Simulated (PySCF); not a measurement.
Gas-phase reaction: 3 Al(CH3)3 + 2 C2H3 (vinyl) → 3 AlCH3 + 2 CH3C(CH3)2CH3

Energies from PySCF, thermal terms from the rigid-rotor harmonic-oscillator model, ideal gas at 1 bar. † marks an energy on the PBE0/def2-TZVP geometry and frequencies. Open shells (unrestricted): C2H3 (vinyl) (multiplicity 2); the rest are closed-shell singlets. B3LYP is the form with VWN-RPA correlation. AlCH3: computed as isolated molecules; such fragments, hydroxides, amides, oligomers or adducts are transient or little studied in the gas.

ωB97M-V/def2-TZVP† gives ΔH°(298 K) = -214 kJ.

### Question
What do M06-2X/def2-TZVP†, BLYP/def2-TZVP†, B3LYP/def2-TZVP† give?

### Answer
M06-2X/def2-TZVP†: -203 kJ; BLYP/def2-TZVP†: -123 kJ; B3LYP/def2-TZVP†: -147 kJ. For scale, ΔH°(298 K) is -214 kJ at this level, -201 kJ at ωB97X-V/def2-TZVP†, and runs from -300 to -108 kJ over the 12 levels computed.
